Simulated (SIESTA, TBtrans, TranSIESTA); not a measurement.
# Short orbitals against a PBE, DZP reference: atomic chains with a guest or a stretched bond

How far does the conductance move between the reference level (PBE, DZP, open boundaries) and short orbitals, and what does the change save or cost?

**Method.** SIESTA 5.4.2 with TranSIESTA and TBtrans: numerical atomic orbitals, PseudoDojo norm-conserving files converted to PSML, energy shift 0.01 Ry unless named, half-infinite leads by self-energies, 300 K. The conductance is the thermal mean of T(E) in units of G0 = 2e²/h for one cell. Reference: PBE, DZP, open boundaries. Compared level: DZP at an energy shift of 0.02 Ry. Both levels of a row ran on one geometry, relaxed or as built as listed.

Results:

| row | junction | relaxed | channels of the lead, reference | G (G0), reference | G (G0), short orbitals | ratio | r.m.s. difference of T(E), ±0.6 eV | core-min, reference | core-min, short orbitals |
| --- | --- | --- | --- | --- | --- | --- | --- | --- | --- |
| 1 | Rh chain with one Se atom in line | no | 5.99 | 2.79 | 2.80 | 1.00 | 0.050 | 4.1 | 3.8 |
| 2 | Ga chain with one Ti atom in line | no | 3.00 | 2.33 | 2.31 | 0.994 | 0.11 | 2.7 | 1.8 |
| 3 | BN in line between two Pt chains | no | 4.00 | 1.92 | 1.92 | 0.996 | 0.015 | 1.8 | 1.8 |
| 4 | In chain with one C atom in line | no | 3.00 | 1.27 | 1.29 | 1.01 | 0.014 | 1.8 | 1.4 |
| 5 | Pb chain with an O atom bridging one bond | partly | 3.00 | 1.04 | 1.04 | 0.997 | 0.028 | 2.3 | 2.0 |
| 6 | Al chain with an N atom on top of one atom | no | 2.00 | 0.935 | 0.916 | 0.980 | 0.15 | 2.9 | 2.4 |
| 7 | Cr chain with two Al atoms in line | no | 2.00 | 0.768 | 0.782 | 1.02 | 0.016 | 11 | 8.9 |
| 8 | Li chain with one B atom in line | no | 1.00 | 0.169 | 0.169 | 0.995 | 0.026 | 2.2 | 3.1 |

**Reading.** 8 of the 8 junctions come within 10 % of PBE with DZP, and 8 within a factor of 2. The geometric mean of the ratios, exp of the mean of their logarithms, is exp(−0.001) = 0.999; ratios over 1.02: 0, under 0.98: 1; without the row that departs most the mean is 1.00. The largest departure in the logarithm is row 6 (Al chain with an N atom on top of one atom), a ratio of 0.980. The cost is 0.67 to 1.4 times that of the reference, 0.85 at the median.

What the numbers leave out: DZP is a reference here, not the truth: the basis is incomplete, most of all across vacuum, semilocal functionals misplace levels, and spin-orbit coupling is left out. Row 7 is spin-polarised from a ferromagnetic start (T and channels are means of the spins), the others not, though low-coordinated Pt, Rh and Ti can carry moments. Lone O2, N, B, C or O guests can be open-shell. Times come from shared hosts. Of the 420 sessions of this class, the number left out whole is 136, for an early edition of the runs, faulty files, no convergence, a gapped lead or one at a band edge, G over 15 % from T(E_F), a Fermi level near vacuum, forces over 9 eV/Å or a relaxation far from its end, over 0.1 electron out of balance, couplings past the next layer or a poor join to the electrodes, a rerun that disagreed, or no guest. 63 sessions, partly the same, have records that are kept apart from joined tables.

Wall times in the study that this comes from, which may hold more runs than are used here (k-mesh 1×1×2, basis DZP, transverse mesh 1×1), on shared hosts:

| program | run | level | formula | atoms | hardware | runs | wall time |
| --- | --- | --- | --- | --- | --- | --- | --- |
| SIESTA | SCF | PBE | Rh; Pb; Al | 3 to 4 | 2 MPI ranks of Arm Neoverse V1 | 6 | 6 to 10 s each |
| TranSIESTA | SCF | PBE | Rh12Se; Pb10O; Al13N | 11 to 14 | 2 MPI ranks of Arm Neoverse V1 | 6 | 51 s to 1.8 min each |
| TBtrans | transmission | PBE | Rh12Se; Pb10O; Al13N | 11 to 14 | 2 MPI ranks of Arm Neoverse V1 | 6 | 1.9 to 5.2 s each |
| SIESTA | SCF | PBE | various | 3 to 4 | 2 MPI ranks of Arm Neoverse V2 | 8 | 3.7 to 6.9 s each |
| TranSIESTA | SCF | PBE | various | 11 to 14 | 2 MPI ranks of Arm Neoverse V2 | 8 | 36 to 88 s each |
| TBtrans | transmission | PBE | various | 11 to 14 | 2 MPI ranks of Arm Neoverse V2 | 8 | 0.66 to 4.2 s each |
| SIESTA | SCF | PBE, spin-polarised | Cr | 4 | 4 MPI ranks of Arm Neoverse N1 | 2 | 9.5 to 11 s each |
| TranSIESTA | SCF | PBE, spin-polarised | AlCr6 | 14 | 4 MPI ranks of Arm Neoverse N1 | 2 | 1.9 to 2.5 min each |
| TBtrans | transmission | PBE, spin-polarised | AlCr6 | 14 | 4 MPI ranks of Arm Neoverse N1 | 2 | 7.7 to 7.9 s each |

Each time is that of one step. Some steps read the files of earlier runs, which need not all be listed here.
